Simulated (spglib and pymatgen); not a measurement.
## TlFeSe2: a form to analyse

```cif
data_Fe4Se8Tl4
_chemical_formula_sum 'Tl4 Fe4 Se8'
_space_group_name_H-M_alt 'C2/m'
_space_group_IT_number 12
_space_group_name_Hall '-C 2y'
_cell_length_a 12.82394
_cell_length_b 5.49649
_cell_length_c 6.94505
_cell_angle_alpha 90.000
_cell_angle_beta 118.577
_cell_angle_gamma 90.000
loop_
_atom_site_label
_atom_site_type_symbol
_atom_site_symmetry_multiplicity
_atom_site_Wyckoff_symbol
_atom_site_fract_x
_atom_site_fract_y
_atom_site_fract_z
_atom_site_occupancy
Tl1 Tl 4 i 0.18662 0.00000 0.63852 1
Fe1 Fe 4 g 0.00000 0.24851 0.00000 1
Se1 Se 4 i 0.03566 0.50000 0.29267 1
Se2 Se 4 i 0.16459 0.00000 0.08813 1
```

Q: Compute the powder pattern for Cu Kα radiation (λ = 1.54184 Å).

A: Simulated powder pattern, Cu Kα, λ = 1.54184 Å (kinematic, ideal powder, no thermal factors, no anomalous dispersion; the 30 strongest lines at most, above 1 %, up to 2θ = 90°):

```csv
2θ (°),I/Imax (%),hkl
15.49,7.7,(-2 0 1)
20.63,27,(-1 1 1)
25.47,21,(111)
25.72,22,(-2 0 2)
26.18,11,(201)
26.62,7.0,(-3 1 1)
27.83,18,(-4 0 1)
28.80,100,(310)
31.07,81,(-1 1 2)
31.28,32,(-4 0 2)
32.58,31,(020)
35.84,11,(021)
36.38,14,(220)
37.78,15,(112)
39.78,6.5,(202)
43.42,11,(510)
44.57,11,(003)
45.79,44,(-4 2 2)
48.50,10,(600)
52.33,16,(222)
52.74,18,(-7 1 2)
53.52,13,(421)
53.86,6.7,(402)
55.84,16,(330)+(-7 1 3)
56.89,13,(-5 1 4)
57.19,14,(-1 3 2)
63.91,7.4,(313)
65.25,6.6,(-8 0 4)
68.25,6.9,(040)
73.10,6.7,(-7 3 2)
```

Coordinates from mp-9810 of the Materials Project (computed, not measured). Analysis: spglib and pymatgen, 0.01 Å.
